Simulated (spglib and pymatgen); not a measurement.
```cif
data_Ce2O8Sr4
_chemical_formula_sum 'Sr4 Ce2 O8'
_space_group_name_H-M_alt 'Pbam'
_space_group_IT_number 55
_space_group_name_Hall '-P 2 2ab'
_cell_length_a 6.12415
_cell_length_b 10.34482
_cell_length_c 3.61843
_cell_angle_alpha 90.000
_cell_angle_beta 90.000
_cell_angle_gamma 90.000
loop_
_atom_site_label
_atom_site_type_symbol
_atom_site_symmetry_multiplicity
_atom_site_Wyckoff_symbol
_atom_site_fract_x
_atom_site_fract_y
_atom_site_fract_z
_atom_site_occupancy
Sr1 Sr 4 h 0.43640 0.17932 0.50000 1
Ce1 Ce 2 a 0.00000 0.00000 0.00000 1
O1 O 4 h 0.27386 0.45702 0.50000 1
O2 O 4 g 0.14327 0.19405 0.00000 1
```

Task: With the formal charges Sr +2, Ce +4, O -2, give the electrostatic site potentials and the Ewald energy per formula unit.

Result: Ewald energy -200.59 eV per Sr2CeO4 (-19354 kJ/mol). Potentials: Sr (4h) -20.52 V, Ce (2a) -37.70 V, O (4h) 21.45 V, O (4g) 20.63 V (zero of potential: the cell average). This is the point-charge term alone, without repulsion, polarisation or covalency.

Coordinates from mp-15743 of the Materials Project (computed, not measured). Worked out with spglib and pymatgen to 0.01 Å.
